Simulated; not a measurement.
In doubt: masses and optical values from hybrid runs of this build are listed as unsure (in some of the runs), which bears on the screening that GW takes from such a start.

The crystal is WSO (2H monolayer (Janus)).

The cell holds 3 atoms: 1 W, 1 O and 1 S. Cell: a = 3.005 Å, b = 3.005 Å, c = 28.800 Å, α = 90.0°, β = 90.0°, γ = 120.0°. Vacuum lies along c.

```xyz
3
Lattice="3.0054 0.0000 0.0000 -1.5027 2.6028 0.0000 0.0000 0.0000 28.8000" Properties=species:S:1:pos:R:3
W     0.0000    1.7352   14.6345
O     1.5027    0.8676   15.8003
S     1.5027    0.8676   12.9997
```

The structure was relaxed with PBE. The runs that relaxed it are not among those shown. Spin-orbit coupling is left out unless a run names it.

Gaps computed with an electronic-structure code without a self-energy: HSE06 2.14 eV, r2SCAN 1.66 eV and PBE0 2.82 eV.

Question: What gap should G0W0 on HSE06 give (6×6×1 mesh, 202 empty bands, screening to 54 eV, PAW set soft_1 files)?

About 2.68 eV: on its mesh the run moves the gap from 2.14 eV by +0.54 eV. Among the scalar-relativistic levels given, PBE0 is nearest (+0.14 eV). Bands and cutoff are finite, so the gap is not at the basis limit. The miss can reach some tenths of an eV and take either sign; the mesh is an error of its own. The mesh in the plane is coarse for a sheet; gap and any exciton binding can still move on denser ones. The many-body steps are scalar-relativistic: spin-orbit coupling is not in them.

Measured cost of this study's runs, whether or not they are used above (WSO, 3 atoms), all on 4 threads of Intel Xeon 6975P-C (Granite Rapids), shared host:

| run | level | k-mesh | cutoff | empty bands | screening cutoff | frequencies | wall time |
| --- | --- | --- | --- | --- | --- | --- | --- |
| SCF and bands | HSE06 | 6×6×1 | 420 eV | – | – | – | 26 s |
| SCF and bands | r2SCAN | 9×9×1 | 500 eV | – | – | – | 3.9 s |
| G0W0 | HSE06 | 6×6×1 | 420 eV | 202 | 54 eV | contour deformation | 73 s |
| SCF and bands | PBE0 | 6×6×1 | 420 eV | – | – | – | 26 s |

[Paths, hosts, dates, memory and timing lines, banners, echoed tables and standing remarks are left out of the program output.]

[Logs are printed without paths, hosts, clocks, repeated set-up lines and the standing remarks that a program may print on its own settings, such as how far it seeks lower states.]

[Runs of the session that timed out or met a known fault of the program may be left out.]

[Cells called generated may have been cut or substituted from an entry of the Crystallography Open Database or the Materials Project.]

[Hosts, paths, dates, database ids (printed as entryN), source tags and the programs' standing remarks are cut or masked in the printed files.]
